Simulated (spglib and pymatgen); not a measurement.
Simulated powder pattern, Fe Kα, λ = 1.93735 Å (kinematic, ideal powder, no thermal factors, no anomalous dispersion; the 14 strongest lines at most, above 1 %, up to 2θ = 90°):

```tsv
2θ (°)	I/Imax (%)
22.77	65
37.61	100
44.42	97
46.51	3.8
54.25	8.7
59.58	17
67.89	39
72.63	32
80.30	22
84.80	14
```

### Question
Pick the candidate that matches the pattern.
A. CaMg, C2/m (No. 12), a = 12.3718 Å, b = 3.7517 Å, c = 5.8190 Å, α = γ = 90.00°, β = 111.01°
B. CeMg, C2/m (No. 12), a = 11.2093 Å, b = 3.3851 Å, c = 5.9437 Å, α = γ = 90.00°, β = 111.52°
C. La3Dy, I4/mmm (No. 139), a = b = 5.2335 Å, c = 10.4733 Å, α = β = γ = 90.00°
D. DyMg2, Fd-3m, origin choice 1 (No. 227), a = b = c = 8.4988 Å, α = β = γ = 90.00°

### Answer
D, DyMg2, Fd-3m, origin choice 1 (No. 227), a = b = c = 8.4988 Å, α = β = γ = 90.00°

Other candidates: CaMg, DFT-relaxed, Materials Project mp-1039350; La3Dy, DFT-relaxed, Materials Project mp-972908; CeMg, DFT-relaxed, Materials Project mp-1038816.

Structure: Materials Project mp-1183802, relaxed with DFT. Worked out with spglib and pymatgen to 0.01 Å.
